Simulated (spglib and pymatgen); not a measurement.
Mn2FeCoP2 structure problem

Space group Pmc2₁ (No. 26); a = 3.504 Å, b = 6.666 Å, c = 5.803 Å, α = 90.00°, β = 90.00°, γ = 90.00°

```csv
atom,site,symmetry,x,y,z
Mn,2b,m..,0.5000,0.5792,0.0279
Mn,2a,m..,0.0000,0.0795,0.4710
Fe,2a,m..,0.0000,0.6880,0.3547
Co,2b,m..,0.5000,0.1838,0.1476
P,2b,m..,0.5000,0.1273,0.7673
P,2a,m..,0.0000,0.3765,0.2315
```

Question: Which reflections appear in the electron diffraction pattern down [111]?

Answer: one of each Friedel pair, out to 0.92 1/Å (kinematic intensities, thin crystal, no double diffraction; above 0.5 % of the strongest):

```json
[
 {"hkl": "0 1 -1", "g (1/Å)": "0.228", "d (Å)": "4.377", "I (%)": "2.4"},
 {"hkl": "1 -2 1", "g (1/Å)": "0.449", "d (Å)": "2.230", "I (%)": "95"},
 {"hkl": "0 2 -2", "g (1/Å)": "0.457", "d (Å)": "2.189", "I (%)": "25"},
 {"hkl": "1 1 -2", "g (1/Å)": "0.472", "d (Å)": "2.119", "I (%)": "100"},
 {"hkl": "2 -1 -1", "g (1/Å)": "0.615", "d (Å)": "1.626", "I (%)": "0.6"},
 {"hkl": "1 -3 2", "g (1/Å)": "0.635", "d (Å)": "1.576", "I (%)": "11"},
 {"hkl": "2 -2 0", "g (1/Å)": "0.645", "d (Å)": "1.551", "I (%)": "0.7"},
 {"hkl": "1 2 -3", "g (1/Å)": "0.662", "d (Å)": "1.510", "I (%)": "0.8"},
 {"hkl": "0 3 -3", "g (1/Å)": "0.685", "d (Å)": "1.459", "I (%)": "10"},
 {"hkl": "2 -3 1", "g (1/Å)": "0.747", "d (Å)": "1.339", "I (%)": "25"},
 {"hkl": "2 1 -3", "g (1/Å)": "0.785", "d (Å)": "1.275", "I (%)": "34"},
 {"hkl": "1 -4 3", "g (1/Å)": "0.842", "d (Å)": "1.188", "I (%)": "43"},
 {"hkl": "1 3 -4", "g (1/Å)": "0.871", "d (Å)": "1.148", "I (%)": "1.9"},
 {"hkl": "2 -4 2", "g (1/Å)": "0.897", "d (Å)": "1.115", "I (%)": "0.6"},
 {"hkl": "0 4 -4", "g (1/Å)": "0.914", "d (Å)": "1.094", "I (%)": "7.7"},
 {"hkl": "3 -2 -1", "g (1/Å)": "0.923", "d (Å)": "1.083", "I (%)": "21"}
]
```

Coordinates from mp-1221920 of the Materials Project (computed, not measured). (spglib and pymatgen; tolerance 0.01 Å.)
